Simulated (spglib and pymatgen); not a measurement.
## VSO5: one structure

Space group Pnma (No. 62); a = 7.2168 Å, b = 6.2933 Å, c = 7.1869 Å, α = 90.00°, β = 90.00°, γ = 90.00°

```tsv
atom	site	symmetry	x	y	z
V	4c	.m.	0.1596	0.2500	0.7661
S	4c	.m.	0.3750	0.2500	0.3706
O	4c	.m.	0.2110	0.2500	0.4916
O	4c	.m.	0.0475	0.2500	0.0192
O	8d	1	0.3729	0.0644	0.2475
O	4c	.m.	0.1204	0.7500	0.3210
```

Q: Which reflections appear in the electron diffraction pattern down [210]?

A: one of each Friedel pair, out to 0.83 1/Å (kinematic intensities, thin crystal, no double diffraction; above 0.5 % of the strongest):

```csv
hkl,g (1/Å),d (Å),I (%)
002,0.278,3.593,100
1 -2 1,0.374,2.677,14
1 -2 -1,0.374,2.677,14
1 -2 2,0.445,2.249,28
1 -2 -2,0.445,2.249,28
004,0.557,1.797,52
1 -2 4,0.656,1.525,5.9
1 -2 -4,0.656,1.525,5.9
2 -4 0,0.693,1.442,1.9
2 -4 1,0.707,1.414,9.8
2 -4 -1,0.707,1.414,9.8
2 -4 2,0.747,1.338,1.2
2 -4 -2,0.747,1.338,1.2
2 -4 3,0.809,1.236,1.2
2 -4 -3,0.809,1.236,1.2
006,0.835,1.198,1.4
```

Coordinates from mp-22092 of the Materials Project (computed, not measured). Worked out with spglib and pymatgen to 0.01 Å.
